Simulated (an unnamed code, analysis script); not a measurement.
```xyz
3
Lattice="4.160 0.000 0.000 -2.080 3.603 0.000 0.000 0.000 6.820" Properties=species:S:1:pos:R:3 pbc="T T T" subject="MnI2: anisotropy, cost against accuracy" method="PBE with U = 4 eV on Mn d, PAW (library files); spinors with self-consistent spin–orbit coupling, one run a direction (and 3 further levels or steps)" program="unnamed code and analysis script 1" settings_of_one_run="cutoff 550 eV, 5×5×3 k-mesh, Fermi-Dirac occupations, smearing width 0.05 eV, starting moments 4.65 0 0 μB" cost="16 runs, 49 min in all on 1 thread of Arm Neoverse N1, shared host (the runs of this entry)" notes="The database entry behind the starting cell has ideal inner coordinates that were not refined. All of this holds for the ferromagnetic order, the only one run; whether the real compound orders so, or at all, is not tested, and the easy axis hangs on it." easy_direction_among_those_tried_spin_orbit_part="not resolved" lowest_direction_with_point_dipoles_added="[100] and [120]" hardest_less_easiest_direction_mesh_5x5x3="0.0215 meV a cell of 3 atoms" orbital_moment_of_mn_no_1_along_its_axis_moments_001="0.0205 μB"
Mn    0.000    0.000    0.000
I     0.000    2.402    1.705
I     2.080    1.201    5.115
```

[Logs and program files are shortened in this print: banners, set-up blocks, solver, clock and traceback lines can be left out without a mark of their own.]

[Logs are printed without paths, hosts, clocks, repeated set-up lines and the standing remarks that a program may print on its own settings, such as how far it seeks lower states.]

[Hosts, paths, dates, database ids (printed as entryN), source tags and the programs' standing remarks are cut or masked in the printed files.]
